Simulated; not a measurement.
A set of cells, compared by their volume per atom.

Cell A: ScSi (Cmcm), 4 atoms in the cell; this is a cell whose start was taken from, or built on, an entry of a structure database, and that this text hasn't matched to a measured one, k-point mesh 10×10×10 on the run's own vectors.
```xyz
4
Lattice="0.0000 0.0000 3.6669 -3.9954 0.0000 0.0000 1.9977 -4.9563 0.0000" Properties=species:S:1:pos:R:3 pbc="T T T"
Sc     0.0000    -1.3790     0.9167
Sc    -1.9977    -3.5773     2.7501
Si     0.0000    -4.1511     0.9167
Si    -1.9977    -0.8052     2.7501
```

Cell B: YSi (Cmcm), 4 atoms in the cell; this is a cell whose start was taken from, or built on, an entry of a structure database, and that this text hasn't matched to a measured one, k-point mesh 10×8×8 on the run's own vectors.
```yaml
crystal:
  lattice:
    - [0.00000, 0.00000, 3.83889]
    - [-4.28066, 0.00000, 0.00000]
    - [2.14033, -5.28177, 0.00000]
  atoms:
    - { symbol: Y, position: [0.75000, 0.14057, 0.28114] }
    - { symbol: Y, position: [0.25000, 0.85943, 0.71886] }
    - { symbol: Si, position: [0.75000, 0.42388, 0.84776] }
    - { symbol: Si, position: [0.25000, 0.57612, 0.15224] }
```

Computed with an electronic-structure code (plane waves, PAW), its PAW set soft_1. Each column's cells are at rest at that level. Cells are local rest points, mostly with their start's symmetry. The meshes named are those of the closing points.

Values (Å³):

| system | PBE | r2SCAN (own geometry) |
|---|---|---|
| A | 18.15 | 18.10 |
| B | 21.70 | 21.73 |

With PBE the value of B exceeds that of A by 3.55 Å³. With r2SCAN (own geometry) the value of B exceeds that of A by 3.63 Å³.

The program is an electronic-structure code.
